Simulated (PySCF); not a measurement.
H4O4Zr, SMILES [OH][Zr]([OH])([OH])[OH], multiplicity 1. Atoms are numbered in the order given.

```xyz
9

Zr     0.0000     0.0000     0.0000
O      1.1125     1.1125    -1.1125
H      1.6634     1.6634    -1.6634
O     -1.1125     1.1125     1.1125
H     -1.6634     1.6634     1.6634
O     -1.1125    -1.1125    -1.1125
H     -1.6634    -1.6634    -1.6634
O      1.1125    -1.1125     1.1125
H      1.6634    -1.6634     1.6634
```

Geometry: PBE0-D3(BJ)/def2-SVP. The multiplicity is an assumed one; no other spin state was optimised. The isomer is the one that the SMILES or the coordinates give; other isomers of the formula were not compared. The def2 effective core potentials stand for the cores of Zr; spin–orbit coupling is left out. The values are those of a single conformer.

Computed with CAM-B3LYP/def2-TZVP (PySCF).

ESP charges are fitted to the potential on shells at 1.4 to 2.0 van der Waals radii. Atomic charges (e):

```tsv
atom	Löwdin	ESP fit
Zr1	0.71	?
O2	-0.34	?
H3	0.16	?
O4	-0.34	?
H5	0.16	?
O6	-0.34	?
H7	0.16	?
O8	-0.34	?
H9	0.16	?
```

What belongs in the gaps? (An estimate is asked for; the answer gives what the named calculation found.)


- Zr1, ESP fit: 2.18
- O2, ESP fit: -1.07
- H3, ESP fit: 0.52
- O4, ESP fit: -1.07
- H5, ESP fit: 0.52
- O6, ESP fit: -1.07
- H7, ESP fit: 0.52
- O8, ESP fit: -1.07
- H9, ESP fit: 0.52
